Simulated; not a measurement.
# Rb3LuO3 (C2/m): the host for defect calculations, part 3 of 4

Aim: the runs on the perfect crystal Rb3LuO3 (C2/m) that a defect calculation needs first.

Plane-wave PAW DFT, PBEsol; relaxation of the host's cell and atoms; PAW set soft_1 (the session's first sound run).

So far. Step 3 (Dielectric tensors of the host): The principal values of the electronic dielectric tensor are 3.00, 3.08 and 3.30. The principal values of the static dielectric tensor are 10.30, 12.04 and 12.10.

## Step 6: Defect free supercell relaxed from its symmetric sites

This cell, the one that will hold the defects, is built from the relaxed host. Its coarser k-points can move the atoms a little, so it is relaxed from the symmetric sites, as the reference for the test of stability.

This step: plane-wave PAW DFT, PBEsol; relaxation of the defect-free supercell from its symmetric sites; PAW set soft_1.

Contents of pristine.symmetric/input.yaml:

```yaml
crystal:
  lattice:
    - [7.5371071267, 0.0, 0.0050588668]
    - [0.0, 12.0810280843, 0.0]
    - [-1.2083151574, 0.0, 6.9979479594]
  atoms:
    - { symbol: Rb, position: [0.0, 0.7950723139, 0.5] }
    - { symbol: Rb, position: [0.5, 0.2950723139, 0.5] }
    - { symbol: Rb, position: [0.0, 0.7387678917, 0.0] }
    - { symbol: Rb, position: [0.5, 0.2387678917, 0.0] }
    - { symbol: Rb, position: [0.1381772876, 0.5, 0.3597591839] }
    - { symbol: Rb, position: [0.6381772876, 0.0, 0.3597591839] }
    - { symbol: Rb, position: [0.3618227124, 0.0, 0.6402408161] }
    - { symbol: Rb, position: [0.8618227124, 0.5, 0.6402408161] }
    - { symbol: Rb, position: [0.0, 0.2612321083, 0.0] }
    - { symbol: Rb, position: [0.5, 0.7612321083, 0.0] }
    - { symbol: Rb, position: [0.0, 0.2049276861, 0.5] }
    - { symbol: Rb, position: [0.5, 0.7049276861, 0.5] }
    - { symbol: Lu, position: [0.3241476078, 0.5, 0.8520246138] }
    - { symbol: Lu, position: [0.8241476078, 0.0, 0.8520246138] }
    - { symbol: Lu, position: [0.1758523922, 0.0, 0.1479753862] }
    - { symbol: Lu, position: [0.6758523922, 0.5, 0.1479753862] }
    - { symbol: O, position: [0.1949612539, 0.6387912346, 0.7316255249] }
    - { symbol: O, position: [0.6949612539, 0.1387912346, 0.7316255249] }
    - { symbol: O, position: [0.3973945131, 0.5, 0.1550866525] }
    - { symbol: O, position: [0.8973945131, 0.0, 0.1550866525] }
    - { symbol: O, position: [0.3050387461, 0.1387912346, 0.2683744751] }
    - { symbol: O, position: [0.8050387461, 0.6387912346, 0.2683744751] }
    - { symbol: O, position: [0.1949612539, 0.3612087654, 0.7316255249] }
    - { symbol: O, position: [0.6949612539, 0.8612087654, 0.7316255249] }
    - { symbol: O, position: [0.1026054869, 0.0, 0.8449133475] }
    - { symbol: O, position: [0.6026054869, 0.5, 0.8449133475] }
    - { symbol: O, position: [0.3050387461, 0.8612087654, 0.2683744751] }
    - { symbol: O, position: [0.8050387461, 0.3612087654, 0.2683744751] }
basis:
  ecutwfc: 420
  xc_grid: 2
hamiltonian:
  xc: pbesol
  pseudopotentials: { kind: paw, paw: { folder: soft_1 }, xc_functional: pbe }
kpoints:
  mp_grid: { grid: [1, 1, 1], shift: [0.25, 0.25, 0.25] }
scf:
  occupations: { method: fermi_dirac, width: 0.01 }
  max_iter: 80
output:
  forces: true
relax:
  f_tol: 0.01
  max_steps: 60
  escape_saddle: false
checkpoint:
  write: "../pristine.symmetric.run"
  compress: false
  write_wavefunctions: false
  write_every: 100000
```

The run is started by

```sh
> dft run input.yaml --threads 4 --pin off --max-ram 15073MiB --backend cpu --events-out ev --progress --plain --runs-dir out
```

Numbers of over 12 decimals in the logs are rounded to 6 here.

What it wrote:

```text
[...]
Crystal: 28 atoms, lattice volume = 637.279 Å³
Basis set: ecut = 420 eV, 12453 PW (Γ), exchange–correlation on 108×162×96 points (8 copies of the dense FFT grid, shifted against one another)
Bands: 168, of which v1, the nominal top of the filled ones, is band 140 counted from 1 (139 counted from 0)
Symmetry: 4 space group operations
k-points: 1
[...]
SCF iter   1: F=—  HF=-103819.355639 eV  |F-HF|=—  |Δ(HF+E_count)|=         —  Δρ=9.89e-2  dr2=5.90e1  ethr=3.10e-3  ⟨swp⟩=8.0  Hψ=745  notcnv=0  defer=3
[...]
SCF iter  11: F=-103806.912147 eV  HF=-103806.912147 eV  |F-HF|=8.92e-8  |Δ(HF+E_count)|=   2.25e-6  Δρ=1.36e-5  dr2=1.34e-6  ethr=8.93e-10  ⟨swp⟩=5.0  Hψ=656  notcnv=0
SCF 1 converged in 11 iterations: F = -103806.912147 eV  dr2 = 1.34e-6
[...]
relax step   1: F+E_penalty+E_count = -103806.91214674 eV  Δ(F+E_penalty+E_count) = +0.000e0 eV  max|allowed force component| = 3.166e-2 eV/Å  Δτ_max = 0.0000 Å  (11 SCF iters, dr2 threshold 2.50e-6 eV, accepted)
[...]
relax step   2: F+E_penalty+E_count = -103806.91070857 eV  Δ(F+E_penalty+E_count) = +1.438e-3 eV  max|allowed force component| = 7.601e-2 eV/Å  Δτ_max = 0.0175 Å  (8 SCF iters, rejected (line search))
relax step   3: F+E_penalty+E_count = -103806.91271362 eV  Δ(F+E_penalty+E_count) = -5.669e-4 eV  max|allowed force component| = 1.199e-2 eV/Å  Δτ_max = 0.0068 Å  (8 SCF iters, accepted)
SCF iter   1: F=—  HF=-103806.912365 eV  |F-HF|=—  |Δ(HF+E_count)|=         —  Δρ=7.68e-5  dr2=2.86e-5  ethr=6.74e-8  ⟨swp⟩=4.0  Hψ=341  notcnv=0  defer=24
[...]
SCF iter   5: F=-103806.912738 eV  HF=-103806.912738 eV  |F-HF|=6.98e-10  |Δ(HF+E_count)|=   2.79e-8  Δρ=8.79e-7  dr2=7.21e-9  ethr=3.57e-11  ⟨swp⟩=4.0  Hψ=735  notcnv=0
SCF 4 converged in 5 iterations: F = -103806.912738 eV  dr2 = 7.21e-9
relax step   4: F+E_penalty+E_count = -103806.91273786 eV  Δ(F+E_penalty+E_count) = -2.424e-5 eV  max|allowed force component| = 4.455e-3 eV/Å  Δτ_max = 0.0007 Å  (5 SCF iters, accepted)
SCF converged after 5 iterations
Free energy (F): -103806.912738 eV
[...]
Internal energy: -103806.912738 eV  (E = F + TS)
E sigma→0 (E₀):  -103806.912738 eV
Fermi energy:    7.404708 eV
[...]
--- Forces (eV/Å), atoms counted from 1 ---
  atom   1  Rb     0.00005540     0.00049335     0.00015666
  atom   2  Rb     0.00005540     0.00049335     0.00015666
  atom   3  Rb    -0.00021820     0.00009453    -0.00024452
  atom   4  Rb    -0.00021820     0.00009453    -0.00024452
  atom   5  Rb     0.00047816     0.00042230    -0.00053006
  atom   6  Rb     0.00047816     0.00042230    -0.00053006
  atom   7  Rb    -0.00047816    -0.00042230     0.00053006
  atom   8  Rb    -0.00047816    -0.00042230     0.00053006
  atom   9  Rb     0.00021820    -0.00009453     0.00024452
  atom  10  Rb     0.00021820    -0.00009453     0.00024452
  atom  11  Rb    -0.00005540    -0.00049335    -0.00015666
  atom  12  Rb    -0.00005540    -0.00049335    -0.00015666
  atom  13  Lu     0.00227750     0.00063621    -0.00445538
  atom  14  Lu     0.00227750     0.00063621    -0.00445538
  atom  15  Lu    -0.00227750    -0.00063621     0.00445538
  atom  16  Lu    -0.00227750    -0.00063621     0.00445538
  atom  17  O     -0.00050896     0.00057161     0.00058870
  atom  18  O     -0.00050896     0.00057161     0.00058870
  atom  19  O     -0.00116012     0.00016047    -0.00307008
  atom  20  O     -0.00116012     0.00016047    -0.00307008
  atom  21  O      0.00043707     0.00065195    -0.00195314
  atom  22  O      0.00043707     0.00065195    -0.00195314
  atom  23  O     -0.00043707    -0.00065195     0.00195314
  atom  24  O     -0.00043707    -0.00065195     0.00195314
  atom  25  O      0.00116012    -0.00016047     0.00307008
  atom  26  O      0.00116012    -0.00016047     0.00307008
  atom  27  O      0.00050896    -0.00057161    -0.00058870
  atom  28  O      0.00050896    -0.00057161    -0.00058870
  max |Σ_I F_I| component: 4.34e-19 eV/Å
--- Relaxed structure (4 steps of the walk, 3 accepted, 0 SCFs on fresh bases) ---
  F+E_penalty+E_count = -103806.91273786 eV   max|allowed force component| = 4.455e-3 eV/Å
  atoms:
    - { symbol: Rb, position: [-2.301523862646704e-5, 0.794785, 0.500023] }
    - { symbol: Rb, position: [0.499977, 0.294785, 0.500023] }
    - { symbol: Rb, position: [-0.000111, 0.738786, -6.990608697057407e-5] }
    - { symbol: Rb, position: [0.499889, 0.238786, -6.990608697057408e-5] }
    - { symbol: Rb, position: [0.137453, 0.500049, 0.358907] }
    - { symbol: Rb, position: [0.637453, 4.902372209784857e-5, 0.358907] }
    - { symbol: Rb, position: [0.362547, -4.902372209784857e-5, 0.641093] }
    - { symbol: Rb, position: [0.862547, 0.499951, 0.641093] }
    - { symbol: Rb, position: [0.000111, 0.261214, 6.990608697057407e-5] }
    - { symbol: Rb, position: [0.500111, 0.761214, 6.990608697057408e-5] }
    - { symbol: Rb, position: [2.3015238626439283e-5, 0.205215, 0.499977] }
    - { symbol: Rb, position: [0.500023, 0.705215, 0.499977] }
    - { symbol: Lu, position: [0.324573, 0.500041, 0.852019] }
    - { symbol: Lu, position: [0.824573, 4.088121434577794e-5, 0.852019] }
    - { symbol: Lu, position: [0.175427, -4.088121434577794e-5, 0.147981] }
    - { symbol: Lu, position: [0.675427, 0.499959, 0.147981] }
    - { symbol: O, position: [0.195265, 0.638809, 0.731647] }
    - { symbol: O, position: [0.695265, 0.138809, 0.731647] }
    - { symbol: O, position: [0.397109, 0.500009, 0.155346] }
    - { symbol: O, position: [0.897109, 8.749577067880584e-6, 0.155346] }
    - { symbol: O, position: [0.304724, 0.138749, 0.268265] }
    - { symbol: O, position: [0.804724, 0.638749, 0.268265] }
    - { symbol: O, position: [0.195276, 0.361251, 0.731735] }
    - { symbol: O, position: [0.695276, 0.861251, 0.731735] }
    - { symbol: O, position: [0.102891, -8.749577067880584e-6, 0.844654] }
    - { symbol: O, position: [0.602891, 0.499991, 0.844654] }
    - { symbol: O, position: [0.304735, 0.861191, 0.268353] }
    - { symbol: O, position: [0.804735, 0.361191, 0.268353] }
```

Elapsed: 11 s, on 4 threads of Arm Neoverse V1, shared host; peak memory 0.9 GiB; 41 s of CPU time.

Relaxation path:

| step | energy less that of the first step (eV) | largest force component (eV/Å) |
| --- | --- | --- |
| 1 | 0.0000 | 0.0317 |
| 2 | 0.0014 | 0.0760 |
| 3 | -0.0006 | 0.0120 |
| 4 | -0.0006 | 0.0045 |

Relaxation step 2 was tried and not accepted.

Forces are held to the 4 operations that the run works with; a distortion that breaks them can't arise in this run.

Final coordinates:

```xyz
28
Lattice="7.5371 0.0000 0.0051 0.0000 12.0810 0.0000 -1.2083 0.0000 6.9979" Properties=species:S:1:pos:R:3 pbc="T T T"
Rb   -0.6044    9.6018    3.4991
Rb    3.1642    3.5613    3.5017
Rb   -0.0007    8.9253   -0.0005
Rb    3.7678    2.8848    0.0020
Rb    0.6023    6.0411    2.5123
Rb    4.3709    0.0006    2.5148
Rb    1.9579   -0.0006    4.4882
Rb    5.7265    6.0399    4.4907
Rb    0.0007    3.1557    0.0005
Rb    3.7693    9.1963    0.0030
Rb   -0.6040    2.4792    3.4988
Rb    3.1646    8.5197    3.5013
Lu    1.4168    6.0410    5.9640
Lu    5.1854    0.0005    5.9666
Lu    1.1434   -0.0005    1.0364
Lu    4.9120    6.0400    1.0390
O     0.5877    7.7175    5.1210
O     4.3562    1.6770    5.1235
O     2.8053    6.0406    1.0891
O     6.5739    0.0001    1.0916
O     1.9726    1.6762    1.8788
O     5.7411    7.7167    1.8814
O     0.5876    4.3643    5.1216
O     4.3562   10.4048    5.1242
O    -0.2451   -0.0001    5.9114
O     3.5234    6.0404    5.9139
O     1.9726   10.4041    1.8795
O     5.7411    4.3636    1.8820
```

(Part 3 of 4 ends here.)

[Logs are printed without paths, hosts, clocks, repeated set-up lines and the standing remarks that a program may print on its own settings, such as how far it seeks lower states.]

[Hosts, paths, dates, database ids (printed as entryN), source tags and the programs' standing remarks are cut or masked in the printed files.]

[Runs of the host that timed out are not shown.]

[For some hosts the program warned that the k-mesh of the response run may be too coarse for force constants and the static dielectric constant; such warnings are not always shown.]
